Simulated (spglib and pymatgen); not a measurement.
FeRe₃ in P6₃/mmc

```cif
data_Fe2Re6
_chemical_formula_sum 'Fe2 Re6'
_space_group_name_H-M_alt 'P63/mmc'
_space_group_IT_number 194
_space_group_name_Hall '-P 6c 2c'
_cell_length_a 5.40430
_cell_length_b 5.40430
_cell_length_c 4.40422
_cell_angle_alpha 90.000
_cell_angle_beta 90.000
_cell_angle_gamma 120.000
loop_
_atom_site_label
_atom_site_type_symbol
_atom_site_symmetry_multiplicity
_atom_site_Wyckoff_symbol
_atom_site_fract_x
_atom_site_fract_y
_atom_site_fract_z
_atom_site_occupancy
Fe1 Fe 2 d 0.66667 0.33333 0.25000 1
Re1 Re 6 h 0.16698 0.33396 0.25000 1
```

Question: Decompose the zone-centre vibrations into irreducible representations and say which are IR or Raman active.

Answer: Point group 6/mmm, 8 atoms in the primitive cell, 24 modes. Γ = A1g + A2g + 2B1g + E1g + 3E2g + 2A2u + B1u + B2u + 3E1u + E2u. Acoustic: A2u + E1u. IR active: A2u + 2E1u. Raman active: A1g + E1g + 3E2g. Silent: A2g + 2B1g + B1u + B2u + E2u. (Labels as in phonopy's character tables, standard setting.)

Coordinates from mp-1184298 of the Materials Project (computed, not measured). (spglib and pymatgen; tolerance 0.01 Å.)
